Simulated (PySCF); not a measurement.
Gas-phase reaction: C2H5F + 2 F = CH3CF3 + 2 H

Computed with PySCF and rigid-rotor harmonic-oscillator thermochemistry at 1 bar. † marks an energy on the PBE0/def2-TZVP geometry and frequencies; other levels use their own. MP2 and CCSD(T) freeze the core. 6-31G* has spherical d functions here. Open shells (unrestricted): F (multiplicity 2, electronic degeneracy 6), H (multiplicity 2); the rest are closed-shell singlets. Spin-orbit splitting is ignored; it lowers the true energy and changes the entropy of F. B3LYP is the form with VWN-RPA correlation. MP2 isn't extrapolated to the basis-set limit; its ΔH°(298 K) is -261.4 kJ in def2-SVP and -258.1 kJ in def2-TZVPP. CCSD(T) isn't extrapolated to the basis-set limit; its ΔH°(298 K) is -195.0 kJ in def2-SVP and -189.6 kJ in def2-TZVPP. The harmonic model lacks anharmonicity and excited electronic states, which grow with temperature; levels with a mode under 35 cm⁻¹ are left out. Internal rotation in C2H5F, CH3CF3 is treated as a harmonic vibration of one conformer, which makes the entropy rough.

ΔH° and ΔS° at 298 K: B3LYP/6-31G* -218 kJ, -69 J/K; B3LYP/def2-TZVP† -184 kJ, -69 J/K; BLYP/def2-TZVP† -209 kJ, -69 J/K; CCSD(T)/def2-TZVPP† -190 kJ, -69 J/K; HF/def2-TZVP† -53 kJ, -69 J/K; MP2/def2-SVP† -261 kJ, -69 J/K.

### Question
With the heat capacities included, give log10 K (1 bar) at 800, 1200, 1600, 1800, 2000 K from B3LYP/6-31G*, B3LYP/def2-TZVP†, BLYP/def2-TZVP†, CCSD(T)/def2-TZVPP†, HF/def2-TZVP†, MP2/def2-SVP†.

### Answer
```json
[
 {"T (K)": "800", "B3LYP/6-31G*": "11.1", "B3LYP/def2-TZVP†": "8.8", "BLYP/def2-TZVP†": "10.4", "CCSD(T)/def2-TZVPP†": "9.2", "HF/def2-TZVP†": "0.3", "MP2/def2-SVP†": "13.9"},
 {"T (K)": "1200", "B3LYP/6-31G*": "6.6", "B3LYP/def2-TZVP†": "5.1", "BLYP/def2-TZVP†": "6.2", "CCSD(T)/def2-TZVPP†": "5.3", "HF/def2-TZVP†": "-0.6", "MP2/def2-SVP†": "8.5"},
 {"T (K)": "1600", "B3LYP/6-31G*": "4.5", "B3LYP/def2-TZVP†": "3.3", "BLYP/def2-TZVP†": "4.1", "CCSD(T)/def2-TZVPP†": "3.5", "HF/def2-TZVP†": "-1.0", "MP2/def2-SVP†": "5.8"},
 {"T (K)": "1800", "B3LYP/6-31G*": "3.7", "B3LYP/def2-TZVP†": "2.7", "BLYP/def2-TZVP†": "3.4", "CCSD(T)/def2-TZVPP†": "2.9", "HF/def2-TZVP†": "-1.1", "MP2/def2-SVP†": "5.0"},
 {"T (K)": "2000", "B3LYP/6-31G*": "3.2", "B3LYP/def2-TZVP†": "2.3", "BLYP/def2-TZVP†": "2.9", "CCSD(T)/def2-TZVPP†": "2.4", "HF/def2-TZVP†": "-1.2", "MP2/def2-SVP†": "4.3"}
]
```
